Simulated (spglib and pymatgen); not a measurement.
# SmCdPd structure problem

```cif
data_Cd3Pd3Sm3
_chemical_formula_sum 'Sm3 Cd3 Pd3'
_space_group_name_H-M_alt 'P-62m'
_space_group_IT_number 189
_space_group_name_Hall 'P -6 -2'
_cell_length_a 7.62767
_cell_length_b 7.62767
_cell_length_c 3.99971
_cell_angle_alpha 90.000
_cell_angle_beta 90.000
_cell_angle_gamma 120.000
loop_
_atom_site_label
_atom_site_type_symbol
_atom_site_symmetry_multiplicity
_atom_site_Wyckoff_symbol
_atom_site_fract_x
_atom_site_fract_y
_atom_site_fract_z
_atom_site_occupancy
Sm1 Sm 3 g 0.40487 0.40487 0.50000 1
Cd1 Cd 3 f 0.00000 0.25400 0.00000 1
Pd1 Pd 2 c 0.33333 0.66667 0.00000 1
Pd2 Pd 1 b 0.00000 0.00000 0.50000 1
```

Q: Which lines does a powder of this crystal give with Co Kα radiation (λ = 1.79026 Å)?

A: Simulated powder pattern, Co Kα, λ = 1.79026 Å (kinematic, ideal powder, no thermal factors, no anomalous dispersion; the 30 strongest lines at most, above 1 %, up to 2θ = 90°):

| 2θ (°) | I/Imax (%) | hkl |
|---|---|---|
| 27.15 | 1.9 | (1 1 -2 0) |
| 31.45 | 5.1 | (2 0 -2 0) |
| 37.85 | 100 | (1 1 -2 1) |
| 41.16 | 86 | (2 0 -2 1) |
| 42.02 | 46 | (2 1 -3 0) |
| 47.97 | 36 | (3 0 -3 0) |
| 50.00 | 24 | (2 1 -3 1) |
| 53.18 | 24 | (0002) |
| 55.99 | 3.4 | (2 2 -4 0) |
| 58.49 | 11 | (3 1 -4 0) |
| 62.67 | 2.9 | (2 2 -4 1) |
| 63.10 | 1.5 | (2 0 -2 2) |
| 65.01 | 15 | (3 1 -4 1) |
| 65.64 | 2.3 | (4 0 -4 0) |
| 69.99 | 21 | (2 1 -3 2) |
| 71.81 | 1.8 | (4 0 -4 1) |
| 72.41 | 2.8 | (3 2 -5 0) |
| 74.41 | 19 | (3 0 -3 2) |
| 76.77 | 4.5 | (4 1 -5 0) |
| 78.34 | 29 | (3 2 -5 1) |
| 80.87 | 2.4 | (2 2 -4 2) |
| 82.61 | 5.6 | (4 1 -5 1) |
| 83.00 | 8.5 | (3 1 -4 2) |
| 85.30 | 4.5 | (5 0 -5 0) |
| 89.33 | 2.0 | (4 0 -4 2) |
| 89.52 | 3.1 | (3 3 -6 0) |

Structure: Materials Project mp-1079744, relaxed with DFT. By spglib and pymatgen, symprec 0.01 Å.
